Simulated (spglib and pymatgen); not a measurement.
## SmRh₂: one structure

Input:

```xyz
6
Lattice="0.0000 3.7819 3.7819 3.7819 0.0000 3.7819 3.7819 3.7819 0.0000" Properties=species:S:1:pos:R:3 pbc="T T T"
Sm     1.8910     1.8910     1.8910
Sm     0.0000     0.0000     0.0000
Rh     2.8365     4.7274     2.8365
Rh     4.7274     4.7274     4.7274
Rh     4.7274     2.8365     2.8365
Rh     2.8365     2.8365     4.7274
```

Problem. Find the space group, the conventional cell and the occupied Wyckoff positions.

Solution. Cubic, point group m-3m, Pearson symbol cF24, cubic Laves (MgCu2 type) structure; the primitive cell holds 6 atoms. Sites, in one of the equivalent choices of origin:

Space group Fd-3m, origin choice 1 (No. 227); a = 7.5639 Å, b = 7.5639 Å, c = 7.5639 Å, α = 90.00°, β = 90.00°, γ = 90.00°

| atom | site | symmetry | x | y | z |
|---|---|---|---|---|---|
| Sm | 8b | -43m | 0.5000 | 0.5000 | 0.5000 |
| Rh | 16c | .-3m | 0.1250 | 0.1250 | 0.1250 |

Coordinates from mp-840 of the Materials Project (computed, not measured). Analysis: spglib and pymatgen, 0.01 Å.
